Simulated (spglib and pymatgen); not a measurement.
The cell below is in an arbitrary setting: basis, origin, orientation and order of atoms are not standard.

```
LaAlNi
1.0
    7.16033     4.19575   -15.88125
    0.00000     4.19575   -15.88125
   -7.16033     4.19575     0.00000
Al La Ni
8 8 8
Direct
  0.19156   0.71439   0.52546
  0.65133   0.95904   0.82104
  0.94115   0.87940   0.61086
  0.55450   0.47047   0.90644
  0.09473   0.22582   0.61086
  0.80491   0.30546   0.82104
  0.67352   0.73243   0.52546
  0.07254   0.45243   0.90644
  0.35789   0.88457   0.18895
  0.91745   0.60932   0.40464
  0.83417   0.90829   0.18895
  0.70599   0.32078   0.40464
  0.82861   0.57554   0.02726
  0.38817   0.30029   0.24295
  0.04007   0.86408   0.02726
  0.91189   0.27657   0.24295
  0.17336   0.97208   0.78597
  0.39607   0.99662   0.03872
  0.25053   0.78770   0.39318
  0.49553   0.39716   0.03872
  0.21274   0.43270   0.78597
  0.34999   0.18824   0.39318
  0.53332   0.75216   0.64593
  0.57270   0.21278   0.64593
```

Question: Determine the space group and list the independent atoms.

Answer: Orthorhombic, point group mmm, Pearson symbol oP24; the primitive cell holds 24 atoms. Sites, in one of the equivalent choices of origin:

Space group Pnma (No. 62); a = 7.1603 Å, b = 4.1958 Å, c = 15.8812 Å, α = 90.00°, β = 90.00°, γ = 90.00°

```json
[
 {"atom": "La", "site": "4c", "symmetry": ".m.", "x": "0.1443", "y": "0.2500", "z": "0.9387"},
 {"atom": "La", "site": "4c", "symmetry": ".m.", "x": "0.0119", "y": "0.2500", "z": "0.7230"},
 {"atom": "Al", "site": "4c", "symmetry": ".m.", "x": "0.1732", "y": "0.2500", "z": "0.1449"},
 {"atom": "Al", "site": "4c", "symmetry": ".m.", "x": "0.0090", "y": "0.2500", "z": "0.4405"},
 {"atom": "Ni", "site": "4c", "symmetry": ".m.", "x": "0.2003", "y": "0.2500", "z": "0.5728"},
 {"atom": "Ni", "site": "4c", "symmetry": ".m.", "x": "0.2697", "y": "0.2500", "z": "0.3200"}
]
```

The structure is the DFT-relaxed one (GGA, GGA+U or r2SCAN) of Materials Project entry mp-1211364. Analysis: spglib and pymatgen, 0.01 Å.
